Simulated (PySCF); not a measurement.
Gas-phase reaction: 3 HCHO (formaldehyde) + 4 C3H6 (cyclic) ⇌ 3 C3H4 (propyne) + 3 C2H5OH

Energies from PySCF (xtb for GFN2), thermal terms from the rigid-rotor harmonic-oscillator model, ideal gas at 1 bar. The comparison is the NASA 1993 polynomial table, which mixes measured and estimated data. S°(298 K) at PBE0/def2-TZVP differs from the NASA 1993 table for C2H5OH (-11 J/mol/K); whether the harmonic model or the table's entry is off was not settled. † marks an energy on the PBE0/def2-TZVP geometry and frequencies; other levels use their own. MP2 freezes the core. All species are closed-shell singlets. For this reaction the table lies outside the span of B3LYP, CCSD(T), M06-2X, MP2, PBE0, r2SCAN, ωB97M-V, ωB97X-V in their largest bases here; which side is off was not settled. No R ln 2 is added for the mirror-image form of C2H5OH. MP2 isn't extrapolated to the basis-set limit; its ΔH°(298 K) is 48.5 kJ in def2-SVP and -18.2 kJ in def2-TZVPP. The harmonic model lacks anharmonicity and excited electronic states, which grow with temperature; levels with a mode under 35 cm⁻¹ are left out. Internal rotation in C2H5OH is treated as a harmonic vibration of one conformer, which makes the entropy rough.

| level | ΔH°(298 K), kJ | minus table | ΔG°(1600 K), kJ |
|---|---|---|---|
| table | -38.8 | - | -42.4 |
| BLYP/def2-TZVP† | -17.7 | 21.1 | 25.5 |
| GFN2-xTB | -26.3 | 12.5 | -2.7 |
| M06-2X/def2-TZVP† | 9.1 | 47.9 | 52.2 |
| MP2/def2-SVP† | 48.5 | 87.3 | 91.7 |
| MP2/def2-TZVPP† | -18.2 | 20.6 | 25.0 |
| PBE0/def2-TZVP | 44.8 | 83.6 | 88.0 |
| r2SCAN/def2-TZVP† | 19.4 | 58.2 | 62.6 |
| ωB97M-V/def2-TZVP† | 8.6 | 47.4 | 51.8 |
